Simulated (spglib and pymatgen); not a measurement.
The cell below is in an arbitrary setting: basis, origin, orientation and order of atoms are not standard.

```
CELL_PARAMETERS angstrom
      6.54579   -12.52096     0.00000
      6.54579   -12.52096    -6.73757
      6.54579     0.00000    -6.73757
ATOMIC_POSITIONS crystal
  Hf 0.61396 0.41095 0.61693
  Hf 0.60124 0.23749 0.29039
  Hf 0.60124 0.92367 0.60421
  Hf 0.26152 0.26339 0.10421
  Hf 0.61396 0.72477 0.30311
  Hf 0.27424 0.75067 0.11693
  Hf 0.26152 0.57721 0.79039
  Hf 0.27424 0.06449 0.80311
  Mo 0.60326 0.45154 0.91070
  Mo 0.09098 0.09084 0.62168
  Mo 0.78450 0.89732 0.78564
  Mo 0.60326 0.70558 0.65666
  Mo 0.93226 0.37658 0.15666
  Mo 0.75494 0.92688 0.28564
  Mo 0.12054 0.06128 0.12168
  Mo 0.94322 0.61158 0.25066
  Mo 0.93226 0.12254 0.41070
  Mo 0.27222 0.28258 0.75066
  Mo 0.27222 0.53662 0.49662
  Mo 0.94322 0.86562 0.99662
  Si 0.73107 0.74388 0.99442
  Si 0.06329 0.91166 0.32664
  Si 0.60079 0.58103 0.25330
  Si 0.34766 0.83416 0.48617
  Si 0.81219 0.07650 0.08068
  Si 0.52782 0.15400 0.92115
  Si 0.27469 0.40713 0.15402
  Si 0.00151 0.68031 0.65402
  Si 0.14441 0.24428 0.41290
  Si 0.73107 0.15762 0.58068
  Si 0.87397 0.30785 0.75330
  Si 0.14441 0.83054 0.82664
  Si 0.81219 0.66276 0.49442
  Si 0.06329 0.32540 0.91290
  Si 0.59284 0.58898 0.98617
  Si 0.28264 0.39918 0.42115
```

Question: What is the symmetry of this crystal? Give space group, standard cell and sites.

Answer: Orthorhombic, point group mmm, Pearson symbol oP36; the primitive cell holds 36 atoms. Sites, in one of the equivalent choices of origin:

Space group Pnma (No. 62); a = 6.5458 Å, b = 12.5210 Å, c = 6.7376 Å, α = 90.00°, β = 90.00°, γ = 90.00°

```csv
atom,site,symmetry,x,y,z
Hf,8d,1,0.0064,0.0931,0.8301
Si,4c,.m.,0.0325,0.2500,0.1226
Si,4c,.m.,0.2004,0.7500,0.3634
Si,8d,1,0.1661,0.0431,0.4594
Mo,4c,.m.,0.1680,0.2500,0.5148
Mo,8d,1,0.3300,0.1230,0.1645
```

Structure: Materials Project mp-1212445, relaxed with DFT. By spglib and pymatgen, symprec 0.01 Å.
